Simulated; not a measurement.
# Converging the field response of a PbZrO3 (001), PbO faces film

Which settings does the induced dipole of a PbZrO3 (001), PbO faces film need, and which can be cut?

Main program and level: unnamed code; plane-wave DFT, PBE, built-in PAW, in the first sound run; inputs show where later runs differ.

Report form: the programs' logs are mostly left out.

## (1) The structure

The cell holds 12 atoms: 3 Pb, 7 O and 2 Zr. Cell: a = 4.160 Å, b = 4.160 Å, c = 26.320 Å, α = 90.0°, β = 90.0°, γ = 90.0°. It derives from PbZrO3 (perovskite PbZrO3). Vacuum lies along c.

## (2) Run, setting first choice

The first choice: the default cutoff of 420 eV, a 6×6×1 mesh, 18 Å of vacuum, 0.1 V/Å and a tight threshold. Each later run changes one input against this one; other functionals and files bring their own cutoffs.

File input.yaml:

```yaml
crystal:
  lattice:
    - [4.16, 0.0, 0.0]
    - [0.0, 4.16, 0.0]
    - [0.0, 0.0, 26.32]
  atoms:
    - { symbol: Pb, position: [0.0, 0.0, 0.3419452888] }
    - { symbol: O, position: [0.5, 0.5, 0.3419452888] }
    - { symbol: Zr, position: [0.5, 0.5, 0.4209726444] }
    - { symbol: O, position: [0.0, 0.5, 0.4209726444] }
    - { symbol: O, position: [0.5, 0.0, 0.4209726444] }
    - { symbol: Pb, position: [0.0, 0.0, 0.5] }
    - { symbol: O, position: [0.5, 0.5, 0.5] }
    - { symbol: Zr, position: [0.5, 0.5, 0.5790273556] }
    - { symbol: O, position: [0.0, 0.5, 0.5790273556] }
    - { symbol: O, position: [0.5, 0.0, 0.5790273556] }
    - { symbol: Pb, position: [0.0, 0.0, 0.6580547112] }
    - { symbol: O, position: [0.5, 0.5, 0.6580547112] }
kpoints:
  mp_grid: { grid: [6, 6, 1] }
hamiltonian:
  xc: pbe
scf:
  occupations: { method: fixed }
  convergence: { dr2_threshold: 1.0e-10 }
efield:
  axis: 3
  dipole_correction: true
  ramp_position: 0.97
  ramp_width: 0.06
  amplitude: 0.1
output:
  write_potential: true
  write_density: true
  volumetric_format: npy
```

The run is started by

```
$ dft run input.yaml --threads 4 --pin off --max-ram 6144MiB --backend cpu --events-out ev --progress --plain --runs-dir out
```

The job ended after 7.1 s (4 threads of Intel Xeon 6975P-C (Granite Rapids), shared host; peak memory 1.1 GiB).

This step gave:

```
gap on the k-mesh                       : 1.632 eV
dipole along the normal                 : 0.09252 e·Å
equivalent conductor thickness p/(ε₀AE) : 9.674 Å
```

Running mean over 4.16 Å of the planar mean, with the applied field; the ramp of the sawtooth is left out. Electron's electrostatic potential energy less the highest filled level against z:

z (Å), electron's electrostatic potential energy less the highest filled level (eV) and a bar from the least value:
```
        4       4.00 ###########################
        5       4.09 ###########################
        6       3.98 ###########################
        7       1.90 #####################
        8       0.01 ###############
        9      -2.46 ########
       10      -4.82 #
       11      -5.01 
       12      -5.03 
       13      -5.02 
       14      -5.01 
       15      -4.98 
       16      -4.86 
       17      -3.58 ####
       18      -0.17 ###############
       19       1.30 ###################
       20       4.05 ###########################
       21       4.71 #############################
       22       4.84 ##############################
       23       4.94 ##############################
```

The dipole corresponds to a conductor 9.674 Å thick.

## (3) Single point, box 26.3 Å

Edit input.yaml of step 2 so:

```diff
@@ -31,2 +31,4 @@
   amplitude: 0.1
+basis:
+  ecutwfc: "250 eV"
 output:
```

The job ended after 3.4 s (4 threads; peak memory 0.67 GiB).

The dipole corresponds to a conductor 9.683 Å thick, +0.09 % from the first choice, at 0.46 times its CPU time.

## (4) Single point, box 26.3 Å (run 2)

Edit input.yaml of step 3 so:

```diff
@@ -32,3 +32,3 @@
 basis:
-  ecutwfc: "250 eV"
+  ecutwfc: "330 eV"
 output:
```

It took 4.6 s on 4 threads; peak memory 0.83 GiB.

The dipole corresponds to a conductor 9.678 Å thick, +0.04 % from the first choice, at 0.65 times its CPU time.

## (5) Single point, box 26.3 Å (run 3)

Edit input.yaml of step 4 so:

```diff
@@ -32,3 +32,3 @@
 basis:
-  ecutwfc: "330 eV"
+  ecutwfc: "600 eV"
 output:
```

It took 11 s on 4 threads; peak memory 1.6 GiB.

The dipole corresponds to a conductor 9.675 Å thick, +0.00 % from the first choice, at 1.6 times its CPU time.

## (6) Single point, box 26.3 Å (run 4)

Edit input.yaml of step 5 so:

```diff
@@ -19,3 +19,3 @@
 kpoints:
-  mp_grid: { grid: [6, 6, 1] }
+  mp_grid: { grid: [1, 1, 1] }
 hamiltonian:
@@ -31,4 +31,2 @@
   amplitude: 0.1
-basis:
-  ecutwfc: "600 eV"
 output:
```

Run time: 1.1 s. Hardware: 4 threads; peak memory 0.49 GiB.

The dipole corresponds to a conductor 10.703 Å thick, +10.63 % from the first choice, at 0.12 times its CPU time.

## (7) Run, box 26.3 Å

Edit input.yaml of step 6 so:

```diff
@@ -19,3 +19,3 @@
 kpoints:
-  mp_grid: { grid: [1, 1, 1] }
+  mp_grid: { grid: [2, 2, 1] }
 hamiltonian:
```

Elapsed: 1.8 s, on 4 threads; peak memory 0.8 GiB; 6.2 s of CPU time.

The dipole corresponds to a conductor 9.858 Å thick, +1.90 % from the first choice, at 0.23 times its CPU time.

## (8) Single point, box 26.3 Å (run 5)

Edit input.yaml of step 7 so:

```diff
@@ -19,3 +19,3 @@
 kpoints:
-  mp_grid: { grid: [2, 2, 1] }
+  mp_grid: { grid: [3, 3, 1] }
 hamiltonian:
```

Run time: 2.4 s. Hardware: 4 threads; peak memory 0.74 GiB.

The dipole corresponds to a conductor 9.687 Å thick, +0.13 % from the first choice, at 0.32 times its CPU time.

## (9) Run, box 26.3 Å (run 2)

Edit input.yaml of step 8 so:

```diff
@@ -19,3 +19,3 @@
 kpoints:
-  mp_grid: { grid: [3, 3, 1] }
+  mp_grid: { grid: [12, 12, 1] }
 hamiltonian:
```

Run time: 19 s. Hardware: 4 threads; peak memory 1.4 GiB.

The dipole corresponds to a conductor 9.676 Å thick, +0.02 % from the first choice, at 2.8 times its CPU time.

## (10) Run, box 18.3 Å

The cell differs from the one that the last finished run ended in (c 26.320 → 18.320 Å).

input.yaml, the sections that differ from step 9:

```yaml
crystal:
  lattice:
    - [4.16, 0.0, 0.0]
    - [0.0, 4.16, 0.0]
    - [0.0, 0.0, 18.32]
  atoms:
    - { symbol: Pb, position: [0.0, 0.0, 0.2729257642] }
    - { symbol: O, position: [0.5, 0.5, 0.2729257642] }
    - { symbol: Zr, position: [0.5, 0.5, 0.3864628821] }
    - { symbol: O, position: [0.0, 0.5, 0.3864628821] }
    - { symbol: O, position: [0.5, 0.0, 0.3864628821] }
    - { symbol: Pb, position: [0.0, 0.0, 0.5] }
    - { symbol: O, position: [0.5, 0.5, 0.5] }
    - { symbol: Zr, position: [0.5, 0.5, 0.6135371179] }
    - { symbol: O, position: [0.0, 0.5, 0.6135371179] }
    - { symbol: O, position: [0.5, 0.0, 0.6135371179] }
    - { symbol: Pb, position: [0.0, 0.0, 0.7270742358] }
    - { symbol: O, position: [0.5, 0.5, 0.7270742358] }
kpoints:
  mp_grid: { grid: [6, 6, 1] }
# hamiltonian, scf, efield, output: as in step 9
```

Run time: 4.4 s. Hardware: 4 threads; peak memory 0.84 GiB.

The dipole corresponds to a conductor 9.665 Å thick, -0.09 % from the first choice, at 0.62 times its CPU time.

## (11) Single point, box 22.3 Å

The cell differs from the one that the last finished run ended in (c 18.320 → 22.320 Å).

input.yaml, the sections that differ from step 10:

```yaml
crystal:
  lattice:
    - [4.16, 0.0, 0.0]
    - [0.0, 4.16, 0.0]
    - [0.0, 0.0, 22.32]
  atoms:
    - { symbol: Pb, position: [0.0, 0.0, 0.3136200717] }
    - { symbol: O, position: [0.5, 0.5, 0.3136200717] }
    - { symbol: Zr, position: [0.5, 0.5, 0.4068100358] }
    - { symbol: O, position: [0.0, 0.5, 0.4068100358] }
    - { symbol: O, position: [0.5, 0.0, 0.4068100358] }
    - { symbol: Pb, position: [0.0, 0.0, 0.5] }
    - { symbol: O, position: [0.5, 0.5, 0.5] }
    - { symbol: Zr, position: [0.5, 0.5, 0.5931899642] }
    - { symbol: O, position: [0.0, 0.5, 0.5931899642] }
    - { symbol: O, position: [0.5, 0.0, 0.5931899642] }
    - { symbol: Pb, position: [0.0, 0.0, 0.6863799283] }
    - { symbol: O, position: [0.5, 0.5, 0.6863799283] }
# kpoints, hamiltonian, scf, efield, output: as in step 10
```

Run time: 5.4 s. Hardware: 4 threads; peak memory 0.94 GiB.

The dipole corresponds to a conductor 9.674 Å thick, -0.00 % from the first choice, at 0.77 times its CPU time.

## (12) Run, box 34.3 Å

The cell differs from the one that the last finished run ended in (c 22.320 → 34.320 Å).

input.yaml, the sections that differ from step 11:

```yaml
crystal:
  lattice:
    - [4.16, 0.0, 0.0]
    - [0.0, 4.16, 0.0]
    - [0.0, 0.0, 34.32]
  atoms:
    - { symbol: Pb, position: [0.0, 0.0, 0.3787878788] }
    - { symbol: O, position: [0.5, 0.5, 0.3787878788] }
    - { symbol: Zr, position: [0.5, 0.5, 0.4393939394] }
    - { symbol: O, position: [0.0, 0.5, 0.4393939394] }
    - { symbol: O, position: [0.5, 0.0, 0.4393939394] }
    - { symbol: Pb, position: [0.0, 0.0, 0.5] }
    - { symbol: O, position: [0.5, 0.5, 0.5] }
    - { symbol: Zr, position: [0.5, 0.5, 0.5606060606] }
    - { symbol: O, position: [0.0, 0.5, 0.5606060606] }
    - { symbol: O, position: [0.5, 0.0, 0.5606060606] }
    - { symbol: Pb, position: [0.0, 0.0, 0.6212121212] }
    - { symbol: O, position: [0.5, 0.5, 0.6212121212] }
# kpoints, hamiltonian, scf, efield, output: as in step 11
```

Elapsed: 8.7 s, on 4 threads; peak memory 1.3 GiB.

The dipole corresponds to a conductor 9.673 Å thick, -0.01 % from the first choice, at 1.2 times its CPU time.

## (13) Single point, box 26.3 Å (run 6)

input.yaml, the sections that differ from step 12:

```yaml
crystal:
  lattice:
    - [4.16, 0.0, 0.0]
    - [0.0, 4.16, 0.0]
    - [0.0, 0.0, 26.32]
  atoms:
    - { symbol: Pb, position: [0.0, 0.0, 0.3419452888] }
    - { symbol: O, position: [0.5, 0.5, 0.3419452888] }
    - { symbol: Zr, position: [0.5, 0.5, 0.4209726444] }
    - { symbol: O, position: [0.0, 0.5, 0.4209726444] }
    - { symbol: O, position: [0.5, 0.0, 0.4209726444] }
    - { symbol: Pb, position: [0.0, 0.0, 0.5] }
    - { symbol: O, position: [0.5, 0.5, 0.5] }
    - { symbol: Zr, position: [0.5, 0.5, 0.5790273556] }
    - { symbol: O, position: [0.0, 0.5, 0.5790273556] }
    - { symbol: O, position: [0.5, 0.0, 0.5790273556] }
    - { symbol: Pb, position: [0.0, 0.0, 0.6580547112] }
    - { symbol: O, position: [0.5, 0.5, 0.6580547112] }
efield:
  axis: 3
  dipole_correction: true
  ramp_position: 0.97
  ramp_width: 0.06
  amplitude: 0.005
# kpoints, hamiltonian, scf, output: as in step 12
```

The job ended after 6.5 s (4 threads; peak memory 1.1 GiB; 24 s of CPU time).

The dipole corresponds to a conductor 9.669 Å thick, -0.06 % from the first choice, at 0.91 times its CPU time.

## (14) Run, box 26.3 Å (run 3)

Edit input.yaml of step 13 so:

```diff
@@ -30,3 +30,3 @@
   ramp_width: 0.06
-  amplitude: 0.005
+  amplitude: 0.03
 output:
```

The job ended after 6.7 s (4 threads; peak memory 1.1 GiB; 25 s of CPU time).

The dipole corresponds to a conductor 9.673 Å thick, -0.01 % from the first choice, at 0.95 times its CPU time.

## (15) Single point, box 26.3 Å (run 7)

Edit input.yaml of step 14 so:

```diff
@@ -30,3 +30,3 @@
   ramp_width: 0.06
-  amplitude: 0.03
+  amplitude: 0.3
 output:
```

Elapsed: 6.5 s, on 4 threads; peak memory 1.1 GiB; 25 s of CPU time.

The dipole corresponds to a conductor 9.680 Å thick, +0.06 % from the first choice, at 0.93 times its CPU time.

## (16) Single point, box 26.3 Å (run 8)

Edit input.yaml of step 15 so:

```diff
@@ -24,3 +24,3 @@
   occupations: { method: fixed }
-  convergence: { dr2_threshold: 1.0e-10 }
+  convergence: { dr2_threshold: 0.0001 }
 efield:
@@ -30,3 +30,3 @@
   ramp_width: 0.06
-  amplitude: 0.3
+  amplitude: 0.1
 output:
```

It took 6.1 s on 4 threads; peak memory 1.1 GiB.

The dipole corresponds to a conductor 9.919 Å thick, +2.53 % from the first choice, at 0.84 times its CPU time.

## (17) Single point, box 26.3 Å (run 9)

Edit input.yaml of step 16 so:

```diff
@@ -24,3 +24,3 @@
   occupations: { method: fixed }
-  convergence: { dr2_threshold: 0.0001 }
+  convergence: { dr2_threshold: 1.0e-06 }
 efield:
```

The job ended after 5.9 s (4 threads; peak memory 1.1 GiB; 22 s of CPU time).

The dipole corresponds to a conductor 9.695 Å thick, +0.21 % from the first choice, at 0.83 times its CPU time.

## (18) Run, box 26.3 Å (run 4)

Edit input.yaml of step 17 so:

```diff
@@ -24,3 +24,3 @@
   occupations: { method: fixed }
-  convergence: { dr2_threshold: 1.0e-06 }
+  convergence: { dr2_threshold: 1.0e-08 }
 efield:
```

Wall time 6.5 s (4 threads); peak memory 1.1 GiB; 25 s of CPU time.

The dipole corresponds to a conductor 9.673 Å thick, -0.02 % from the first choice, at 0.92 times its CPU time.

## (19) Run, box 26.3 Å (run 5)

This step: plane-wave DFT, LDA, built-in PAW.

Edit input.yaml of step 18 so:

```diff
@@ -21,6 +21,6 @@
 hamiltonian:
-  xc: pbe
+  xc: lda
 scf:
   occupations: { method: fixed }
-  convergence: { dr2_threshold: 1.0e-08 }
+  convergence: { dr2_threshold: 1.0e-10 }
 efield:
```

It took 6.2 s on 4 threads; peak memory 1 GiB.

The dipole corresponds to a conductor 9.660 Å thick, -0.14 % from the first choice, at 0.87 times its CPU time.

## (20) Run, box 26.3 Å (run 6)

This step: plane-wave DFT, r2SCAN, built-in PAW.

Edit input.yaml of step 19 so:

```diff
@@ -21,3 +21,3 @@
 hamiltonian:
-  xc: lda
+  xc: r2scan
 scf:
```

Run time: 13 s. Hardware: 4 threads; peak memory 1.9 GiB; 50 s of CPU time.

The dipole corresponds to a conductor 9.499 Å thick, -1.81 % from the first choice, at 1.9 times its CPU time.

## (21) Run, box 26.3 Å (run 7)

This step: plane-wave DFT, PBE, norm-conserving.

Edit input.yaml of step 20 so:

```diff
@@ -21,3 +21,4 @@
 hamiltonian:
-  xc: r2scan
+  xc: pbe
+  pseudopotentials: { kind: nc }
 scf:
```

Run time: 51 s. Hardware: 4 threads; peak memory 3.7 GiB.

The dipole corresponds to a conductor 9.668 Å thick, -0.06 % from the first choice, at 7.6 times its CPU time.

## (22) Single point, box 26.3 Å (run 10)

This step: plane-wave DFT, PBE, JTH PAW.

Edit input.yaml of step 21 so:

```diff
@@ -22,3 +22,3 @@
   xc: pbe
-  pseudopotentials: { kind: nc }
+  pseudopotentials: { kind: paw, source: jth }
 scf:
```

Elapsed: 64 s, on 4 threads; peak memory 5.1 GiB; 4.1 min of CPU time.

The dipole corresponds to a conductor 9.673 Å thick, -0.01 % from the first choice, at 9.3 times its CPU time.

## (23) Comparing the runs

Times are for 4 threads of Intel Xeon 6975P-C (Granite Rapids), shared host. Results by setting:

```csv
no.,setting,equivalent conductor thickness p/(ε₀AE) (Å),time,memory (GiB)
1,first choice,9.674,7.1 s,1.1
2,cutoff 250 eV,9.683,3.4 s,0.67
3,cutoff 330 eV,9.678,4.6 s,0.83
4,cutoff 600 eV,9.675,11 s,1.6
5,mesh 1x1,10.70,1.1 s,0.49
6,mesh 2x2,9.858,1.8 s,0.80
7,mesh 3x3,9.687,2.4 s,0.74
8,mesh 12x12,9.676,19 s,1.4
9,vacuum 10 Å,9.665,4.4 s,0.84
10,vacuum 14 Å,9.674,5.4 s,0.94
11,vacuum 26 Å,9.673,8.7 s,1.3
12,field 0.005 V/Å,9.669,6.5 s,1.1
13,field 0.03 V/Å,9.673,6.7 s,1.1
14,field 0.3 V/Å,9.680,6.5 s,1.1
15,SCF threshold 1e-04 eV,9.919,6.1 s,1.1
16,SCF threshold 1e-06 eV,9.695,5.9 s,1.1
17,SCF threshold 1e-08 eV,9.673,6.5 s,1.1
18,"LDA, built-in PAW (420 eV)",9.660,6.2 s,1.0
19,"r2SCAN, built-in PAW (500 eV)",9.499,13 s,1.9
20,"PBE, norm-conserving (1240 eV)",9.668,51 s,3.7
21,"PBE, JTH PAW (1800 eV)",9.673,64 s,5.1
```

## (24) Outcome

```json
{
 "equivalent conductor thickness, first choice": "9.674 Å",
 "equivalent conductor thickness, cutoff 600 eV": "9.675 Å",
 "equivalent conductor thickness, mesh 1x1": "10.70 Å",
 "equivalent conductor thickness, mesh 2x2": "9.858 Å",
 "equivalent conductor thickness, vacuum 26 Å": "9.673 Å",
 "equivalent conductor thickness, SCF threshold 1e-04 eV": "9.919 Å",
 "equivalent conductor thickness, LDA, built-in PAW (420 eV)": "9.660 Å",
 "equivalent conductor thickness, r2SCAN, built-in PAW (500 eV)": "9.499 Å"
}
```

The first choice gives 9.67 Å. Numerical settings off by more than 1 % against it: mesh 1x1 (+10.6 %), mesh 2x2 (+1.9 %) and SCF threshold 1e-04 eV (+2.5 %). The cheapest single change that stays within 0.5 % is mesh 3x3, at 32 % of the CPU time. Functionals and files move it by -0.1 % (LDA, built-in PAW (420 eV)), -1.8 % (r2SCAN, built-in PAW (500 eV)), -0.1 % (PBE, norm-conserving (1240 eV)) and under 0.1 % (PBE, JTH PAW (1800 eV)). The film is symmetric and its atoms are held, so the dipole is the electronic response to the field alone. Times of a few seconds on a shared host rank the settings only roughly. In 1 run of the series (vacuum 10 Å) the program warns that electrons reach the sawtooth's ramp, which makes dipole and work function less sure.

[Logs are printed without paths, hosts, clocks, repeated set-up lines and the standing remarks that a program may print on its own settings, such as how far it seeks lower states.]

[Hosts, paths, dates, database ids (printed as entryN), source tags and the programs' standing remarks are cut or masked in the printed files.]

[Maps of the electrostatic potential energy from the program leave out the sawtooth potential of an applied field or a dipole correction, so their vacuum need not be flat; planar profiles and work functions include it.]
